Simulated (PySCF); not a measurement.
Gas-phase reaction: 2 GaCl2 + 2 ICl = 2 GaI + 3 Cl2

Energies from PySCF (xtb for GFN2), thermal terms from the rigid-rotor harmonic-oscillator model, ideal gas at 1 bar. † marks an energy on the PBE0/def2-TZVP geometry and frequencies; other levels use their own. MP2 and CCSD(T) freeze the core. Open shells (unrestricted): GaCl2 (multiplicity 2); the rest are closed-shell singlets. GFN2 has no spin-polarisation term. I: scalar-relativistic def2 core potential, no spin-orbit coupling. Ga: all electrons, no relativistic terms. GaCl2: computed as isolated molecules; such fragments, hydroxides, amides, oligomers or adducts are transient or little studied in the gas. MP2 isn't extrapolated to the basis-set limit; its ΔH°(298 K) is 431.0 kJ in def2-SVP and 397.1 kJ in def2-TZVPP. CCSD(T) isn't extrapolated to the basis-set limit; its ΔH°(298 K) is 385.2 kJ in def2-SVP and 367.9 kJ in def2-TZVPP. The harmonic model lacks anharmonicity and excited electronic states, which grow with temperature; levels with a mode under 35 cm⁻¹ are left out. Soft modes under 120 cm⁻¹ make the harmonic entropy rough for GaCl2.

```csv
level,"ΔE electronic, kJ","ΔH°(298 K), kJ","ΔS°(298 K), J/K","ΔG°(2500 K), kJ"
BLYP/def2-TZVP†,301,300,88,92
CCSD(T)/def2-SVP†,386,385,88,177
GFN2-xTB,293,292,77,116
MP2/def2-SVP†,432,431,88,223
PBE0/def2-TZVP,360,360,88,152
LDA/def2-TZVP†,345,344,88,136
```
ΔH° is lowest at GFN2-xTB and highest at MP2/def2-SVP†. No reference value is set beside these.
